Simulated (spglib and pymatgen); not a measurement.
The cell below is in an arbitrary setting: basis, origin, orientation and order of atoms are not standard.

```yaml
crystal:
  lattice:
    - [-4.47037, 0.00000, 7.27757]
    - [2.23519, 3.87145, 0.00000]
    - [2.23519, 3.87145, -7.27757]
  atoms:
    - { symbol: As, position: [0.50949, 0.16511, 0.01757] }
    - { symbol: As, position: [0.84282, 0.00993, 0.83942] }
    - { symbol: Cd, position: [0.84282, 0.61943, 0.22992] }
    - { symbol: Cd, position: [0.50949, 0.55561, 0.62707] }
    - { symbol: Eu, position: [0.17615, 0.58752, 0.92850] }
```

**Question.** What is the symmetry of this crystal? Give space group, standard cell and sites.

**Answer.** Trigonal, point group -3m, Pearson symbol hP5; the primitive cell holds 5 atoms. Sites, in one of the equivalent choices of origin:

Space group P-3m1 (No. 164); a = 4.4704 Å, b = 4.4704 Å, c = 7.2776 Å, α = 90.00°, β = 90.00°, γ = 120.00°

| atom | site | symmetry | x | y | z |
|---|---|---|---|---|---|
| Eu | 1a | -3m. | 0.0000 | 0.0000 | 0.0000 |
| Cd | 2d | 3m. | 0.6667 | 0.3333 | 0.3652 |
| As | 2d | 3m. | 0.3333 | 0.6667 | 0.2443 |

Structure: Materials Project mp-1070314, relaxed with DFT. By spglib and pymatgen, symprec 0.01 Å.
